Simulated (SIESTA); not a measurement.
Worked example: relaxation of cell and atoms of Ag2O (Pn-3m, 6 atoms in the cell) in SIESTA.

Level of theory: SIESTA 5.4.2 with GGA PBE, numerical atomic orbitals DZP, PseudoDojo PBE standard norm-conserving potentials (rewritten from UPF to PSML).

```
CELL_PARAMETERS angstrom
      4.84352     0.00000     0.00000
      0.00000     4.84352     0.00000
      0.00000     0.00000     4.84352
ATOMIC_POSITIONS crystal
  Ag 0.75000 0.25000 0.75000
  Ag 0.25000 0.75000 0.75000
  Ag 0.75000 0.75000 0.25000
  Ag 0.25000 0.25000 0.25000
  O  0.00000 0.00000 0.00000
  O  0.50000 0.50000 0.50000
```

Reference input (self-consistent single point, DFT, GGA PBE, numerical atomic orbitals DZP, PseudoDojo PBE standard norm-conserving potentials (rewritten from UPF to PSML)): XC.functional = GGA; XC.authors = PBE; potentials = PseudoDojo PBE standard; PAO.BasisSize = DZP; PAO.EnergyShift = 0.01 Ry; MeshCutoff = 400 Ry; kgrid.MonkhorstPack = 5 5 5; OccupationFunction = FD; ElectronicTemperature = 580.23 K; MaxSCFIterations = 150; SCF.Mixer.Method = Pulay; SCF.Mixer.Weight = 0.2. This run's input differs from it in these lines:

```diff
@@ -45,2 +45,7 @@
 Diag.ParallelOverK           true
+MD.TypeOfRun                 CG
+MD.Steps                     40
+MD.MaxForceTol               0.02 eV/Ang
+MD.VariableCell              true
+MD.MaxStressTol              0.05 GPa
 WriteForces                  true
```

Log, with long lists cut:

```
        iscf     Eharris(eV)        E_KS(eV)     FreeEng(eV)     dDmax    Ef(eV) dHmax(eV)
   scf:    1   -17664.960955   -17730.044252   -17730.053587  0.743653 -1.042055 16.838901
   scf:    2   -17778.899301   -17760.727928   -17760.731437  0.411281 -2.478625  5.469444
   scf:    3   -17764.642921   -17763.366029   -17763.368920  0.176443 -3.102883  1.102593
   scf:    4   -17763.410019   -17763.474553   -17763.477389  0.093297 -3.468487  0.431633
   scf:    5   -17763.391246   -17763.435661   -17763.438492  0.018842 -3.530608  0.696375
   [... 2 lines left out ...]
   scf:    8   -17763.502678   -17763.502627   -17763.505491  0.001131 -3.389376  0.008956
   scf:    9   -17763.502638   -17763.502633   -17763.505497  0.000235 -3.388632  0.004019
   scf:   10   -17763.502635   -17763.502635   -17763.505499  0.000201 -3.388261  0.000010
   scf:   11   -17763.502635   -17763.502635   -17763.505499  0.000001 -3.388262  0.000006
SCF Convergence by DM+H criterion
max |DM_out - DM_in|         :     0.0000007589
max |H_out - H_in|      (eV) :     0.0000056380
SCF cycle converged after 11 iterations

Using DM_out to compute the final energy and forces

siesta: E_KS(eV) =           -17763.5026

siesta: E_KS - E_eggbox =    -17763.5026

siesta: Atomic forces (eV/Ang):
     1    0.000000   -0.000000    0.000000
     2   -0.000000    0.000000    0.000000
     3    0.000000    0.000000   -0.000000
     4   -0.000000   -0.000000   -0.000000
     5   -0.000000   -0.000000   -0.000000
     6    0.000000    0.000000    0.000000
   Tot    0.000000    0.000000    0.000000
   Max    0.000000
   Res    0.000000    sqrt( Sum f_i^2 / 3N )
   Max    0.000000    constrained

   [... lines left out ...]
siesta: Pressure (static):        -41.55101163  kBar
siesta: Pressure (total):        -41.55101163  kBar
No target stress found, assuming hydrostatic MD.TargetPressure.
Target stress (kBar)
outcell: Cell volume (Ang**3)        :    108.4166
        iscf     Eharris(eV)        E_KS(eV)     FreeEng(eV)     dDmax    Ef(eV) dHmax(eV)
siesta: Pressure (static):         -0.07484798  kBar
siesta: Pressure (total):         -0.07484798  kBar
outcell: Cell volume (Ang**3)        :    108.4166
siesta: FreeEng =    -17763.584731
   [... lines left out ...]
              0.011   0.011   0.011   0.011   0.011

mulliken: Qtot =       88.000

Mulliken Atomic Populations:
Atom #   charge [q] valence [e]  Species
     1     0.270666   18.729334  Ag
     2     0.270666   18.729334  Ag
     3     0.270666   18.729334  Ag
     4     0.270666   18.729334  Ag
     5    -0.541330    6.541330  O
     6    -0.541334    6.541334  O
 Total    -0.000000
```

The run converged. 

Summary of the result:
* **Free energy E − TS**: -17763.5847 eV
* **Fermi level (on the code's own zero)**: -3.21 eV
* **Pressure**: -0.01 GPa
* **Final cell**: a = 4.768 Å, b = 4.768 Å, c = 4.768 Å, α = 90.00°, β = 90.00°, γ = 90.00°
* **Final volume per atom**: 18.07 Å³
* **Relaxation steps**: 6

The starting cell has typed, rounded lattice constants, without a prior relaxation at this level. Its lattice was rescaled by a random factor within 2.5 % of one. Values carry the incompleteness of an atom-centred basis. The run gives no clean gap (levels at the Fermi energy touch, overlap or are partly filled at this smearing), which alone does not show that the compound is a metal.

Cost on one core of a shared machine: roughly 2 min.
